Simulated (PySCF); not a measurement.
Sn(H)3(NMe2) (C₂H₉NSn), SMILES C[N](C)[SnH3].

Geometry: B3LYP-D3(BJ)/def2-SVP. The structure was generated by enumeration; whether it is a known compound was not checked. The def2 effective core potentials stand for the cores of Sn; spin–orbit coupling is left out.

These are PBE/def2-TZVP in PySCF values and carry that method's errors.

Symmetry labels are those of the subgroup Cs that the program uses (full group Cs).

### Question
List the valence orbital energies around the gap with their symmetry. (Estimate from the structure and the level; the computed values follow.)

### Answer

```
orbital  symmetry  energy (eV)
-------  --------  -----------
HOMO−7         A'       -10.73
HOMO−6         A'       -10.71
HOMO−5         A"        -9.22
HOMO−4         A"        -8.79
HOMO−3         A'        -7.91
HOMO−2         A"        -7.89
HOMO−1         A'        -7.54
HOMO           A'        -4.70
LUMO           A'        -0.87
LUMO+1         A'        -0.45
LUMO+2         A"         0.35
LUMO+3         A'         0.46
```
